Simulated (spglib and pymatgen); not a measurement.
**Al7(CN)3: one structure**

Space group P6₃mc (No. 186); a = 3.251 Å, b = 3.251 Å, c = 32.079 Å, α = 90.00°, β = 90.00°, γ = 120.00°

| atom | site | symmetry | x | y | z |
|---|---|---|---|---|---|
| Al | 2a | 3m. | 0.0000 | 0.0000 | 0.1111 |
| Al | 2a | 3m. | 0.0000 | 0.0000 | 0.3917 |
| Al | 2b | 3m. | 0.6667 | 0.3333 | 0.1836 |
| Al | 2b | 3m. | 0.6667 | 0.3333 | 0.4698 |
| Al | 2a | 3m. | 0.0000 | 0.0000 | 0.2414 |
| Al | 2b | 3m. | 0.6667 | 0.3333 | 0.0316 |
| Al | 2b | 3m. | 0.6667 | 0.3333 | 0.3130 |
| C | 2b | 3m. | 0.6667 | 0.3333 | 0.2520 |
| C | 2a | 3m. | 0.0000 | 0.0000 | 0.4998 |
| C | 2a | 3m. | 0.0000 | 0.0000 | 0.1712 |
| N | 2b | 3m. | 0.6667 | 0.3333 | 0.4121 |
| N | 2a | 3m. | 0.0000 | 0.0000 | 0.3340 |
| N | 2b | 3m. | 0.6667 | 0.3333 | 0.0885 |

Problem. Which lines does a powder of this crystal give with Fe Kα radiation (λ = 1.93735 Å)?

Solution. Simulated powder pattern, Fe Kα, λ = 1.93735 Å (kinematic, ideal powder, no thermal factors, no anomalous dispersion; the 30 strongest lines at most, above 1 %, up to 2θ = 90°):

```csv
2θ (°),I/Imax (%),hkl
6.92,5.2,(0002)
13.87,3.2,(0004)
35.15,9.7,(0 0 0 10)
40.24,17,(1 0 -1 0)
40.41,100,(1 0 -1 1)
40.89,12,(1 0 -1 2)
41.68,9.6,(1 0 -1 3)
42.49,5.4,(0 0 0 12)
42.77,24,(1 0 -1 4)
44.13,18,(1 0 -1 5)
45.76,16,(1 0 -1 6)
47.63,49,(1 0 -1 7)
49.71,75,(1 0 -1 8)
50.02,51,(0 0 0 14)
54.48,4.4,(1 0 -1 10)
57.14,9.8,(1 0 -1 11)
59.95,5.7,(1 0 -1 12)
62.93,29,(1 0 -1 13)
65.85,2.1,(0 0 0 18)
66.05,2.9,(1 0 -1 14)
69.33,2.5,(1 0 -1 15)
72.76,3.1,(1 0 -1 16)
73.15,100,(1 1 -2 0)
76.33,4.1,(1 0 -1 17)
80.07,38,(1 0 -1 18)
83.83,4.5,(1 1 -2 10)
83.97,6.5,(1 0 -1 19)
87.05,10,(2 0 -2 1)
88.06,6.9,(1 0 -1 20)
88.62,3.4,(2 0 -2 4)
```

Coordinates from mp-569102 of the Materials Project (computed, not measured). Worked out with spglib and pymatgen to 0.01 Å.
